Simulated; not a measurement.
Here is the optimised geometry of a nanostructure in its periodic cell:

```xyz
10
Lattice="6.702 0.000 0.000 0.000 4.739 0.000 0.000 0.000 23.500" Properties=species:S:1:pos:R:3 pbc="T T T"
K      0.000     0.000     7.167
Br     3.351     0.000     7.043
K      3.351     2.370     9.310
Br     0.000     2.370     9.365
K      0.000     0.000    11.750
Br     3.351     0.000    11.750
K      3.351     2.370    14.190
Br     0.000     2.370    14.135
K      0.000     0.000    16.333
Br     3.351     0.000    16.457
```

k-points: Γ-centred 4×6×1 mesh; occupations: Fermi-Dirac, 0.020 eV; spin polarisation not allowed. Spin-orbit coupling is left out.

 The relaxation kept the symmetry of its start, so a lower minimum of less symmetry isn't excluded. The in-plane lattice is held at the bulk value. The smallest surface cell admits no reconstruction.

Q: Is it metallic, and what gap and level positions does the program with PBE give?

A: 
- electronic character = not metallic
- Kohn-Sham band gap = 3.77 eV
- character of the gap on the mesh and a band path of the cell's zone = direct
- k-point of the valence-band top (reciprocal lattice units) = (0.000, 0.000, 0.000)
- k-point of the conduction-band bottom (reciprocal lattice units) = (0.000, 0.000, 0.000)
- depth of the highest filled level under the vacuum level = 5.56 eV
- depth of the lowest empty level under the vacuum level = 1.79 eV
- weight of the highest filled level on the outer atoms = 0.94
- weight of the lowest empty level on the outer atoms = 0.60
- electron mass at the zone centre = 0.47 mₑ along the first reciprocal vector, 0.48 mₑ along the second reciprocal vector
- hole mass of the top band at the zone centre = 1.1 mₑ along the second reciprocal vector; not resolved along the other
